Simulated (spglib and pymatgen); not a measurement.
Given:

```xyz
14
Lattice="6.0139 0.0000 0.0000 0.0000 6.4140 0.0000 -2.7203 0.0000 5.8422" Properties=species:S:1:pos:R:3 pbc="T T T"
K     -1.4250     4.0939     5.4230
K      4.7186     2.3202     0.4192
K      3.3584     0.8869     3.3403
K     -0.0648     5.5272     2.5019
Mn     1.4935     5.6542     5.4182
Mn     1.8000     0.7599     0.4240
Mn     0.4399     2.4471     3.3451
Mn     2.8537     3.9669     2.4971
O     -1.3602     3.2070     2.9211
O      0.0000     0.0000     0.0000
O      1.7030     2.3781     1.6778
O      1.5906     4.0360     4.1644
O      2.9507     5.5851     1.2433
O      0.3428     0.8290     4.5989
```

Task: Determine the space group and list the independent atoms.

Result: Monoclinic, point group 2/m, Pearson symbol mP14; the primitive cell holds 14 atoms. Sites, in one of the equivalent choices of origin:

Space group P2₁/c (No. 14); a = 6.014 Å, b = 6.414 Å, c = 6.444 Å, α = γ = 90.00°, β = 114.97°

```tsv
atom	site	symmetry	x	y	z
K	4e	1	0.8171	0.3617	0.0718
Mn	4e	1	0.3321	0.1185	0.0726
O	2a	-1	0.0000	0.0000	0.0000
O	4e	1	0.4131	0.3708	0.2872
```

The structure is the DFT-relaxed one (GGA, GGA+U or r2SCAN) of Materials Project entry mp-19148. Analysis: spglib and pymatgen, 0.01 Å.
